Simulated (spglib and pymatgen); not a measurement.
Total pair distribution g(r) of the ideal crystal, all pairs weighted alike, broadened by a Gaussian of σ = 0.08 Å:

```json
[
 {"r (Å)": "2.1", "g(r)": "0.00"},
 {"r (Å)": "2.2", "g(r)": "0.01"},
 {"r (Å)": "2.3", "g(r)": "0.14"},
 {"r (Å)": "2.4", "g(r)": "0.65"},
 {"r (Å)": "2.5", "g(r)": "2.03"},
 {"r (Å)": "2.6", "g(r)": "3.88"},
 {"r (Å)": "2.7", "g(r)": "1.87"},
 {"r (Å)": "2.8", "g(r)": "0.19"},
 {"r (Å)": "2.9", "g(r)": "0.01"},
 {"r (Å)": "3.0", "g(r)": "0.23"},
 {"r (Å)": "3.1", "g(r)": "1.09"},
 {"r (Å)": "3.2", "g(r)": "1.36"},
 {"r (Å)": "3.3", "g(r)": "2.66"},
 {"r (Å)": "3.4", "g(r)": "4.44"},
 {"r (Å)": "3.5", "g(r)": "1.75"},
 {"r (Å)": "3.6", "g(r)": "0.15"},
 {"r (Å)": "3.7", "g(r)": "0.01"},
 {"r (Å)": "3.8", "g(r)": "0.12"},
 {"r (Å)": "3.9", "g(r)": "0.40"},
 {"r (Å)": "4.0", "g(r)": "0.39"},
 {"r (Å)": "4.1", "g(r)": "0.64"},
 {"r (Å)": "4.2", "g(r)": "0.72"},
 {"r (Å)": "4.3", "g(r)": "1.03"},
 {"r (Å)": "4.4", "g(r)": "2.63"},
 {"r (Å)": "4.5", "g(r)": "2.00"},
 {"r (Å)": "4.6", "g(r)": "0.38"},
 {"r (Å)": "4.7", "g(r)": "0.02"},
 {"r (Å)": "4.8", "g(r)": "0.00"},
 {"r (Å)": "4.9", "g(r)": "0.05"},
 {"r (Å)": "5.0", "g(r)": "0.59"},
 {"r (Å)": "5.1", "g(r)": "2.11"},
 {"r (Å)": "5.2", "g(r)": "2.12"},
 {"r (Å)": "5.3", "g(r)": "0.51"},
 {"r (Å)": "5.4", "g(r)": "0.08"},
 {"r (Å)": "5.5", "g(r)": "0.66"},
 {"r (Å)": "5.6", "g(r)": "1.64"},
 {"r (Å)": "5.7", "g(r)": "0.87"},
 {"r (Å)": "5.8", "g(r)": "0.27"},
 {"r (Å)": "5.9", "g(r)": "1.08"},
 {"r (Å)": "6.0", "g(r)": "2.19"}
]
```

Which structure gives this pair distribution?
A) Ca(GeRh)2, I4/mmm (No. 139), a = b = 4.1465 Å, c = 10.4114 Å, α = β = γ = 90.00°
B) Ca3GeN, Pm-3m (No. 221), a = b = c = 4.8042 Å, α = β = γ = 90.00°
C) Ca(MnGe)2, I4/mmm (No. 139), a = b = 4.2037 Å, c = 10.9567 Å, α = β = γ = 90.00°
D) Ca(GeAu)2, I4/mmm (No. 139), a = b = 4.4592 Å, c = 10.2964 Å, α = β = γ = 90.00°

D, Ca(GeAu)2, I4/mmm (No. 139), a = b = 4.4592 Å, c = 10.2964 Å, α = β = γ = 90.00°

Other candidates: Ca(MnGe)2, DFT-relaxed, Materials Project mp-19824; Ca(GeRh)2, DFT-relaxed, Materials Project mp-16261; Ca3GeN, DFT-relaxed, Materials Project mp-11822.

Structure: Materials Project mp-7883, relaxed with DFT. (spglib and pymatgen; tolerance 0.01 Å.)
